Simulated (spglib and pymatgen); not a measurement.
Space group Imm2 (No. 44); a = 7.621 Å, b = 7.678 Å, c = 10.854 Å, α = β = γ = 90.00°

| atom | site | symmetry | x | y | z |
|---|---|---|---|---|---|
| Zr | 4d | m.. | 0.0000 | 0.2491 | 0.5004 |
| Sb | 4c | .m. | 0.2495 | 0.0000 | 0.7498 |
| Pb | 4d | m.. | 0.0000 | 0.2498 | 0.9997 |
| Pb | 4c | .m. | 0.2519 | 0.0000 | 0.2497 |
| O | 2b | mm2 | 0.5000 | 0.0000 | 0.0814 |
| O | 2b | mm2 | 0.0000 | 0.5000 | 0.1811 |
| O | 8e | 1 | 0.2053 | 0.3097 | 0.3725 |
| O | 2a | mm2 | 0.0000 | 0.0000 | 0.4219 |
| O | 2a | mm2 | 0.0000 | 0.0000 | 0.8169 |
| O | 8e | 1 | 0.2973 | 0.3121 | 0.1268 |
| O | 2b | mm2 | 0.5000 | 0.0000 | 0.3774 |

**Question.** List the strongest reflections for Cu Kα radiation (λ = 1.54184 Å).

**Answer.** Simulated powder pattern, Cu Kα, λ = 1.54184 Å (kinematic, ideal powder, no thermal factors, no anomalous dispersion; the 30 strongest lines at most, above 1 %, up to 2θ = 90°):

```
2θ (°)  d (Å)  I/Imax (%)    hkl
------  -----  ----------  -----
14.20   6.237          11  (101)
27.28   3.269         6.0  (121)
28.48   3.134         100  (022)
28.63   3.118          98  (202)
33.01   2.713          25  (004)
33.13   2.704          51  (220)
36.09   2.489         5.8  (123)
47.36   1.920          14  (040)
47.47   1.915          59  (224)
47.74   1.905          15  (400)
56.21   1.636          16  (026)
56.28   1.635          30  (242)
56.30   1.634          15  (206)
56.53   1.628          30  (422)
58.94   1.567          13  (044)
59.27   1.559          12  (404)
69.25   1.357         4.6  (008)
69.52   1.352         9.0  (440)
76.48   1.246         6.3  (062)
76.57   1.244          12  (246)
76.78   1.241          13  (426)
77.13   1.237         6.1  (602)
78.91   1.213         5.7  (260)
78.95   1.213          11  (228)
79.14   1.210          11  (444)
79.48   1.206         5.3  (620)
88.19   1.108         4.4  (048)
88.23   1.107         8.8  (264)
88.47   1.105         4.6  (408)
88.79   1.102         9.2  (624)
```

Coordinates from mp-1215826 of the Materials Project (computed, not measured). Analysis: spglib and pymatgen, 0.01 Å.
